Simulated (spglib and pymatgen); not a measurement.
Space group Fm-3m (No. 225); a = b = c = 8.2284 Å, α = β = γ = 90.00°

| atom | site | symmetry | x | y | z |
|---|---|---|---|---|---|
| Zr | 4b | m-3m | 0.5000 | 0.5000 | 0.5000 |
| Mn | 4a | m-3m | 0.0000 | 0.0000 | 0.0000 |
| F | 24e | 4m.m | 0.0000 | 0.0000 | 0.2550 |

Generate every atomic position in the conventional cell.

32 atoms, in fractional coordinates:

```
atom       x       y       z
----  ------  ------  ------
Zr    0.0000  0.0000  0.5000
Zr    0.0000  0.5000  0.0000
Zr    0.5000  0.0000  0.0000
Zr    0.5000  0.5000  0.5000
Mn    0.0000  0.0000  0.0000
Mn    0.0000  0.5000  0.5000
Mn    0.5000  0.0000  0.5000
Mn    0.5000  0.5000  0.0000
F     0.0000  0.0000  0.2550
F     0.0000  0.0000  0.7450
F     0.0000  0.2450  0.5000
F     0.0000  0.2550  0.0000
F     0.0000  0.5000  0.2450
F     0.0000  0.5000  0.7550
F     0.0000  0.7450  0.0000
F     0.0000  0.7550  0.5000
F     0.2450  0.0000  0.5000
F     0.2450  0.5000  0.0000
F     0.2550  0.0000  0.0000
F     0.2550  0.5000  0.5000
F     0.5000  0.0000  0.2450
F     0.5000  0.0000  0.7550
F     0.5000  0.2450  0.0000
F     0.5000  0.2550  0.5000
F     0.5000  0.5000  0.2550
F     0.5000  0.5000  0.7450
F     0.5000  0.7450  0.5000
F     0.5000  0.7550  0.0000
F     0.7450  0.0000  0.0000
F     0.7450  0.5000  0.5000
F     0.7550  0.0000  0.5000
F     0.7550  0.5000  0.0000
```

The structure is the DFT-relaxed one (GGA, GGA+U or r2SCAN) of Materials Project entry mp-1206098. By spglib and pymatgen, symprec 0.01 Å.
